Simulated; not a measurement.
System: ZnIF (1T monolayer (Janus)).

The cell holds 3 atoms: 1 Zn, 1 F and 1 I. Cell: a = 3.754 Å, b = 3.754 Å, c = 28.200 Å, α = 90.0°, β = 90.0°, γ = 120.0°. Vacuum lies along c.

```xyz
3
Lattice="3.7536 0.0000 0.0000 -1.8768 3.2507 0.0000 0.0000 0.0000 28.2000" Properties=species:S:1:pos:R:3
Zn    0.0000    0.0000   14.5360
F     0.0000    2.1671   15.3525
I     1.8768    1.0836   12.8475
```

The structure was relaxed with PBE. The runs that relaxed it are not among those shown. Spin-orbit coupling is left out unless a run names it. PAW set soft_2, made with PBE.

Gaps computed with an electronic-structure code without a self-energy: PBE 1.41 eV, PBE+SOC 1.07 eV and r2SCAN 1.87 eV.

**Question.** What gap should G0W0 on PBE give (6×6×1 mesh, 457 empty bands, screening to 70 eV, default PAW files)?

About 3.32 eV: on its mesh the run moves the gap from 1.41 eV by +1.91 eV. Among the scalar-relativistic levels given, r2SCAN is nearest (−1.45 eV). Spin-orbit coupling is not in that value; its −0.34 eV at the PBE level would bring it to about 2.98 eV. Bands and cutoff are finite, so the gap is not at the basis limit. The miss can reach some tenths of an eV and take either sign; the mesh is an error of its own. The mesh in the plane is coarse for a sheet; gap and any exciton binding can still move on denser ones. A d shell, filled or nearly so, lies near the gap. One-shot GW converges very slowly in bands there, not always from below, and on a semilocal start the gap tends to come out low; starts rich in exact exchange can overshoot instead. The many-body steps are scalar-relativistic: spin-orbit coupling is not in them.

Wall times in the study that this comes from, which may hold more runs than are used here (ZnIF, 3 atoms), all on 4 threads of Arm Neoverse V1, shared host:

| run | level | k-mesh | cutoff | empty bands | screening cutoff | frequencies | wall time |
| --- | --- | --- | --- | --- | --- | --- | --- |
| SCF and bands | PBE | 6×6×1 | 420 eV | – | – | – | 5.9 s |
| G0W0 | PBE | 6×6×1 | 420 eV | 457 | 70 eV | contour deformation | 5 min |
| SCF and bands | PBE, spin-orbit | 9×9×1 | 420 eV | – | – | – | 43 s |
| SCF and bands | r2SCAN | 9×9×1 | 500 eV | – | – | – | 9.8 s |

[Paths, hosts, dates, memory and timing lines, banners, echoed tables and standing remarks are left out of the program output.]

[Logs are printed without paths, hosts, clocks, repeated set-up lines and the standing remarks that a program may print on its own settings, such as how far it seeks lower states.]

[Runs of the session that timed out or met a known fault of the program may be left out.]

[Cells called generated may have been cut or substituted from an entry of the Crystallography Open Database or the Materials Project.]

[Hosts, paths, dates, database ids (printed as entryN), source tags and the programs' standing remarks are cut or masked in the printed files.]
